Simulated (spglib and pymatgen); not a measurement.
## YbAgSe2 in P2₁2₁2₁

```cif
data_Ag4Se8Yb4
_chemical_formula_sum 'Yb4 Ag4 Se8'
_space_group_name_H-M_alt 'P212121'
_space_group_IT_number 19
_space_group_name_Hall 'P 2ac 2ab'
_cell_length_a 4.36511
_cell_length_b 6.72034
_cell_length_c 13.84485
_cell_angle_alpha 90.000
_cell_angle_beta 90.000
_cell_angle_gamma 90.000
loop_
_atom_site_label
_atom_site_type_symbol
_atom_site_symmetry_multiplicity
_atom_site_Wyckoff_symbol
_atom_site_fract_x
_atom_site_fract_y
_atom_site_fract_z
_atom_site_occupancy
Yb1 Yb 4 a 0.25321 0.30003 0.12404 1
Ag1 Ag 4 a 0.00217 0.79676 0.12773 1
Se1 Se 4 a 0.75963 0.09613 0.22477 1
Se2 Se 4 a 0.26149 0.01270 0.47742 1
```

Question: Decompose the zone-centre vibrations into irreducible representations and say which are IR or Raman active.

Answer: Point group 222, 16 atoms in the primitive cell, 48 modes. Γ = 12A + 12B1 + 12B2 + 12B3. Acoustic: B1 + B2 + B3. IR active: 11B1 + 11B2 + 11B3. Raman active: 12A + 11B1 + 11B2 + 11B3. Silent: none. (Labels as in phonopy's character tables, standard setting.)

Coordinates from mp-1106005 of the Materials Project (computed, not measured). Analysis: spglib and pymatgen, 0.01 Å.
